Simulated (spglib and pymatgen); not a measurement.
Li(SiNi)6 structure problem

```cif
data_Li3Ni18Si18
_chemical_formula_sum 'Li3 Si18 Ni18'
_space_group_name_H-M_alt 'P6/mmm'
_space_group_IT_number 191
_space_group_name_Hall '-P 6 2'
_cell_length_a 8.44205
_cell_length_b 8.44205
_cell_length_c 7.58627
_cell_angle_alpha 90.000
_cell_angle_beta 90.000
_cell_angle_gamma 120.000
loop_
_atom_site_label
_atom_site_type_symbol
_atom_site_symmetry_multiplicity
_atom_site_Wyckoff_symbol
_atom_site_fract_x
_atom_site_fract_y
_atom_site_fract_z
_atom_site_occupancy
Li1 Li 2 c 0.33333 0.66667 0.00000 1
Li2 Li 1 b 0.00000 0.00000 0.50000 1
Si1 Si 2 e 0.00000 0.00000 0.15620 1
Si2 Si 4 h 0.33333 0.66667 0.34350 1
Si3 Si 6 k 0.33025 0.33025 0.50000 1
Si4 Si 6 j 0.00000 0.33725 0.00000 1
Ni1 Ni 6 i 0.50000 0.50000 0.25540 1
Ni2 Ni 12 o 0.16675 0.33350 0.24770 1
```

Q: Compute the powder pattern for Co Kα radiation (λ = 1.79026 Å).

A: Simulated powder pattern, Co Kα, λ = 1.79026 Å (kinematic, ideal powder, no thermal factors, no anomalous dispersion; the 30 strongest lines at most, above 1 %, up to 2θ = 90°):

```json
[
 {"2θ (°)": "19.58", "I/Imax (%)": "3.3", "hkl": "(1 0 -1 1)"},
 {"2θ (°)": "24.49", "I/Imax (%)": "40", "hkl": "(1 1 -2 0)"},
 {"2θ (°)": "27.30", "I/Imax (%)": "54", "hkl": "(0002)"},
 {"2θ (°)": "37.00", "I/Imax (%)": "5.4", "hkl": "(1 1 -2 2)"},
 {"2θ (°)": "40.33", "I/Imax (%)": "1.2", "hkl": "(2 1 -3 1)"},
 {"2θ (°)": "43.10", "I/Imax (%)": "1.2", "hkl": "(3 0 -3 0)"},
 {"2θ (°)": "43.99", "I/Imax (%)": "2.5", "hkl": "(1 0 -1 3)"},
 {"2θ (°)": "50.19", "I/Imax (%)": "57", "hkl": "(2 2 -4 0)"},
 {"2θ (°)": "51.77", "I/Imax (%)": "34", "hkl": "(3 0 -3 2)"},
 {"2θ (°)": "56.32", "I/Imax (%)": "19", "hkl": "(0004)"},
 {"2θ (°)": "57.35", "I/Imax (%)": "2.1", "hkl": "(2 1 -3 3)"},
 {"2θ (°)": "58.07", "I/Imax (%)": "100", "hkl": "(2 2 -4 2)"},
 {"2θ (°)": "62.32", "I/Imax (%)": "18", "hkl": "(1 1 -2 4)"},
 {"2θ (°)": "68.26", "I/Imax (%)": "4.4", "hkl": "(4 1 -5 0)"},
 {"2θ (°)": "68.92", "I/Imax (%)": "1.4", "hkl": "(3 1 -4 3)"},
 {"2θ (°)": "74.99", "I/Imax (%)": "1.3", "hkl": "(4 1 -5 2)"},
 {"2θ (°)": "78.77", "I/Imax (%)": "16", "hkl": "(2 2 -4 4)"},
 {"2θ (°)": "85.46", "I/Imax (%)": "8.1", "hkl": "(3 3 -6 2)"}
]
```

Coordinates from mp-15950 of the Materials Project (computed, not measured). Analysis: spglib and pymatgen, 0.01 Å.
